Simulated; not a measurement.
Molecule: ZrOBr (charge 0, doublet). SMILES: [Br][Zr]=[O]
Structure (B3LYP-D3(BJ)/def2-TZVP minimum search):
```
Zr
O 1 1.7341
Br 1 2.5281 2 110.16
```
Charge 0, spin multiplicity 2.

Quantity: vertical ionisation energy to the singlet, in eV. Set-up: LANL2DZ with its own core potentials from Na on; each state is the SCF solution reached for its charge and spin; no dispersion term unless named; spin-orbit terms left out; UHF or UKS for open shells; 6-31G* and kin with 6d, 5d where marked; def2 sets with scalar-relativistic core potentials past Kr; STO-3G and 3-21G all-electron and non-relativistic; valence correlation only (noble-gas shells and the d and f shells of earlier blocks). Ab initio and DFT rows: single points at B3LYP-D3(BJ) geometries.

| level | program | vertical ionisation energy to the singlet (eV) |
|---|---|---|
| HF/6-31G* with LANL2DZ past Ar | unnamed code | 7.50 |
| PBE/6-31G* with LANL2DZ past Ar | unnamed code | 7.31 |
| B3LYP/STO-3G | unnamed code | 4.92 |
| B3LYP/3-21G | unnamed code | 7.20 |
| B3LYP/6-31G* with LANL2DZ past Ar | unnamed code | 7.53 |
| MP2/6-31G* with LANL2DZ past Ar | unnamed code | 6.55 |
| B3LYP/def2-TZVPD | unnamed code | 7.39 |
| PBE0/def2-TZVPD | unnamed code | 7.32 |
| wB97X-V/def2-TZVPD | unnamed code | 7.24 |

No value to compare with is used here. The 6 habitual levels span 4.92 (B3LYP/STO-3G) to 7.53 eV (B3LYP/6-31G* with LANL2DZ past Ar); B3LYP/def2-TZVPD gives 7.39.

The levels are drawn from those run, B3LYP/6-31G* more often than the rest, none by its result; left out are runs that failed, that the program found above a lower state of the same kind, or whose <S^2> lies over 0.5 above the pure value.
